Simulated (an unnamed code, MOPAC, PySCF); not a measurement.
Noncovalent pair: CH4 (SMILES C) (first 5 atoms) with C3H8O (SMILES CC(C)O); geometry from B3LYP-D3(BJ)/def2-TZVP, rigid monomers moved along the line of their centres of mass till H3···O9 is 2.98 Å.
(charge 0, multiplicity 1):
```xyz
17

C     -0.02375     0.08597     0.25668
H      0.55077     0.99697     0.42466
H     -0.02841    -0.51653     1.16366
H     -1.04657     0.35040    -0.01039
H      0.42698    -0.47678    -0.56030
C      1.26661     0.71946     4.58211
C      0.00624    -0.09736     4.83257
C     -1.25947     0.66106     4.47968
O     -0.00069    -1.29194     4.04006
H      1.27179     1.62339     5.19479
H      1.32725     1.00997     3.53187
H      2.16257     0.14492     4.83197
H     -0.03250    -0.37512     5.89493
H     -2.13621     0.03484     4.64606
H     -1.24266     0.95720     3.42945
H     -1.35109     1.55857     5.09335
H      0.81239    -1.77916     4.21131
```

Monomers are frozen at their geometry in the pair; levels with a basis set take the counterpoise correction. Rows marked so take none.

Rows in 6-31G* carry no dispersion term and start afresh at each structure (6-31G* with six Cartesian d functions). MP2/6-31G* freezes PySCF's default core. The state that PM3, PM6, PM7 reach isn't checked; PM7 holds dispersion and hydrogen-bond terms.

Run with the unnamed code with Gaussian orbitals; MOPAC for PM3, PM6, PM7 (differences of heats of formation); PySCF for 6-31G* rows, the dispersion terms. Values without a source in brackets are computed.

| level | interaction energy (kcal/mol) |
|---|---|
| PM3 | -0.43 |
| PM6 | -0.41 |
| PM7 | -1.07 |
| r2SCAN-D4/def2-TZVPPD | -0.99 |
| B3LYP-D4/def2-TZVPPD | -0.98 |
| PBE0/def2-TZVPPD | -0.48 |
| PBE0-D3(BJ)/def2-TZVPPD | -1.23 |
| MP2/6-31G* | -0.46 |
| MP2/6-31G* (no counterpoise) | [?] |

Task: Some entries are withheld; supply them.

Result: 
- MP2/6-31G* (no counterpoise), interaction energy (kcal/mol): -1.64
